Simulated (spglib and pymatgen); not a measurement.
**Ti$_{2}$CN: a form to analyse**

```
CELL_PARAMETERS angstrom
      1.51363     0.87389     4.95553
     -1.51363     0.87389     4.95553
      0.00000    -1.74778     4.95553
ATOMIC_POSITIONS crystal
  Ti 0.74924 0.74924 0.74924
  Ti 0.25076 0.25076 0.25076
  C  0.00000 0.00000 0.00000
  N  0.50000 0.50000 0.50000
```

Task: Convert this structure to an XYZ file.

Result: 
```xyz
4
Lattice="1.5136 0.8739 4.9555 -1.5136 0.8739 4.9555 0.0000 -1.7478 4.9555" Properties=species:S:1:pos:R:3 pbc="T T T"
Ti     0.0000     0.0000    11.1386
Ti     0.0000     0.0000     3.7280
C      1.5136     0.8739     4.9555
N      0.0000     0.0000     7.4333
```

Structure: Materials Project mp-1217142, relaxed with DFT. By spglib and pymatgen, symprec 0.01 Å.
